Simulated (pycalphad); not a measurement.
Source of the numbers: pycalphad with the COST 507 light-alloy database (1999); pressure 1 atm. The database dates from 1999; later assessments differ in places, in temperatures and in the compounds included. Amounts are mole fractions of atoms.

**Question.** Give the equilibrium state of Al-92.41Zn (wt.%) at 450 K.

**Answer.** hcp (Zn), fraction 0.830, with 99.81 Zn wt.%; fcc, fraction 0.170, with 10.4 Zn wt.%.
